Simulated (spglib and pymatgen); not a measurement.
Space group R-3, hexagonal axes (No. 148); a = b = 8.186 Å, c = 17.663 Å, α = β = 90.00°, γ = 120.00°

```tsv
atom	site	symmetry	x	y	z
Ba	18f	1	0.2474	0.3458	0.0854
Re	6c	3.	0.0000	0.0000	0.2500
N	18f	1	0.4348	0.1206	0.0818
O	3b	-3.	0.0000	0.0000	0.5000
```

Expand the sites to the full conventional cell.

45 atoms, in fractional coordinates:

```tsv
atom	x	y	z
Ba	0.0125	0.4317	0.2479
Ba	0.0859	0.3209	0.5813
Ba	0.0984	0.7526	0.0854
Ba	0.2349	0.9141	0.5813
Ba	0.2474	0.3458	0.0854
Ba	0.3209	0.2349	0.4187
Ba	0.3458	0.0984	0.9146
Ba	0.4193	0.9875	0.2479
Ba	0.4317	0.4193	0.7521
Ba	0.5683	0.5807	0.2479
Ba	0.5807	0.0125	0.7521
Ba	0.6542	0.9016	0.0854
Ba	0.6791	0.7651	0.5813
Ba	0.7526	0.6542	0.9146
Ba	0.7651	0.0859	0.4187
Ba	0.9016	0.2474	0.9146
Ba	0.9141	0.6791	0.4187
Ba	0.9875	0.5683	0.7521
Re	0.0000	0.0000	0.2500
Re	0.0000	0.0000	0.7500
Re	0.3333	0.6667	0.4167
Re	0.3333	0.6667	0.9167
Re	0.6667	0.3333	0.0833
Re	0.6667	0.3333	0.5833
N	0.0191	0.2319	0.7485
N	0.1015	0.4539	0.4151
N	0.1206	0.6858	0.9182
N	0.2127	0.9809	0.7485
N	0.2319	0.2127	0.2515
N	0.3142	0.4348	0.9182
N	0.3525	0.8985	0.4151
N	0.4348	0.1206	0.0818
N	0.4539	0.3525	0.5849
N	0.5461	0.6475	0.4151
N	0.5652	0.8794	0.9182
N	0.6475	0.1015	0.5849
N	0.6858	0.5652	0.0818
N	0.7681	0.7873	0.7485
N	0.7873	0.0191	0.2515
N	0.8794	0.3142	0.0818
N	0.8985	0.5461	0.5849
N	0.9809	0.7681	0.2515
O	0.0000	0.0000	0.5000
O	0.3333	0.6667	0.1667
O	0.6667	0.3333	0.8333
```

The structure is the DFT-relaxed one (GGA, GGA+U or r2SCAN) of Materials Project entry mp-1104571. By spglib and pymatgen, symprec 0.01 Å.
